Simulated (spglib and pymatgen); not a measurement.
# CuWO4: one structure

Data:

```
CELL_PARAMETERS angstrom
      4.71282     0.00000     0.00000
      0.00000     5.57905     0.00000
     -0.32605     0.00000     5.15563
ATOMIC_POSITIONS crystal
  Cu 0.50000 0.33617 0.25000
  Cu 0.50000 0.66383 0.75000
  W  0.00000 0.81762 0.25000
  W  0.00000 0.18238 0.75000
  O  0.25389 0.60825 0.12072
  O  0.74611 0.39175 0.87928
  O  0.74611 0.60825 0.37928
  O  0.25389 0.39175 0.62072
  O  0.22123 0.10606 0.07674
  O  0.77877 0.89394 0.92326
  O  0.77877 0.10606 0.42326
  O  0.22123 0.89394 0.57674
```

Question: What is the symmetry of this crystal? Give space group, standard cell and sites.

Answer: Monoclinic, point group 2/m, Pearson symbol mP12; the primitive cell holds 12 atoms. Sites, in one of the equivalent choices of origin:

Space group P2/c (No. 13); a = 4.7128 Å, b = 5.5791 Å, c = 5.1659 Å, α = 90.00°, β = 93.62°, γ = 90.00°

| atom | site | symmetry | x | y | z |
|---|---|---|---|---|---|
| Cu | 2f | 2 | 0.5000 | 0.3362 | 0.2500 |
| W | 2e | 2 | 0.0000 | 0.1824 | 0.7500 |
| O | 4g | 1 | 0.2539 | 0.6082 | 0.1207 |
| O | 4g | 1 | 0.2212 | 0.1061 | 0.0767 |

The structure is the DFT-relaxed one (GGA, GGA+U or r2SCAN) of Materials Project entry mp-1103309. (spglib and pymatgen; tolerance 0.01 Å.)
